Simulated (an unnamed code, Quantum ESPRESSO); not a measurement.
**KMgF3 (Pm-3m, 5 atoms in the cell) computed with different codes at matched settings**

Zone-centre phonon calculation.

```
KMgF3
1.0
    4.00234     0.00000     0.00000
    0.00000     4.00234     0.00000
    0.00000     0.00000     4.00234
K Mg F
1 1 3
Cartesian
  2.00117   2.00117   2.00117
  0.00000   0.00000   0.00000
  0.00000   2.00117   0.00000
  2.00117   0.00000   0.00000
  0.00000   0.00000   2.00117
```

Shared settings, as the unnamed code writes them: kpoints.mp_grid.grid = 4 4 4; scf.occupations.method = fermi_dirac; scf.occupations.width = 0.02 eV. Potentials and cutoffs stand in the table.

| code | model | highest zone-centre frequency, without LO-TO term (cm⁻¹) | cutoff |
|---|---|---|---|
| unnamed code | PBE, default PAW files | 463 | default |
| Quantum ESPRESSO | PBE, PseudoDojo standard norm-conserving (PBE) pseudopotentials | 464 | 85 Ry |

The spread over the programs that give each value: highest zone-centre frequency, without LO-TO term within 1.0 cm⁻¹.

The starting cell comes from a database of computed structures (which also holds hypothetical and non-ambient phases and stackings), without a prior relaxation at this level. Its lattice was rescaled by a random factor within 2.5 % of one.

Keys are those of the unnamed code.
